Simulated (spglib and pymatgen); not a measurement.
```
CELL_PARAMETERS angstrom
      4.25751     0.00000     0.00000
     -2.12876     3.68711     0.00000
      0.00000     0.00000     9.06350
ATOMIC_POSITIONS crystal
  Sr 0.00000 0.00000 0.50000
  Sr 0.00000 0.00000 0.00000
  As 0.33333 0.66667 0.75000
  As 0.66667 0.33333 0.25000
  Pt 0.33333 0.66667 0.25000
  Pt 0.66667 0.33333 0.75000
```

Q: Compute the reciprocal basis b1, b2, b3 (a_i·b_j = 2π δ_ij).

A: rows in 1/Å:
```
1.4758  0.8520  0.0000
0.0000  1.7041  0.0000
0.0000  0.0000  0.6932
```

Zone volume 1.743 Å⁻³.

Q: Reduce the Γ-centred 12×12×4 Monkhorst–Pack mesh by symmetry and time reversal: how many points are left?

A: 57 of 576.

The structure is the DFT-relaxed one (GGA, GGA+U or r2SCAN) of Materials Project entry mp-8456. By spglib and pymatgen, symprec 0.01 Å.
